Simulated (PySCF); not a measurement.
Gas-phase reaction: GeH3F + GeHF3 ⇌ 2 GeH2F2

Method: PySCF energies (xtb for GFN2) plus ideal-gas RRHO corrections (1 bar). † marks an energy on the PBE0/def2-TZVP geometry and frequencies; other levels use their own. All species are closed-shell singlets. Ge: all electrons, no relativistic terms. GeHF3, GeH2F2: computed as isolated molecules; such fragments, hydroxides, amides, oligomers or adducts are transient or little studied in the gas.

PBE/def2-SVP gives ΔH°(298 K) = -2 kJ.

What do GFN2-xTB, r2SCAN/def2-TZVP†, HF/def2-TZVP† give?

GFN2-xTB: -33 kJ; r2SCAN/def2-TZVP†: 0 kJ; HF/def2-TZVP†: -1 kJ. For scale, ΔH°(298 K) is -2 kJ at this level, -1 kJ at ωB97M-V/def2-TZVP†, and runs from -33 to 1 kJ over the 20 levels computed († marks an energy on the PBE0/def2-TZVP geometry).
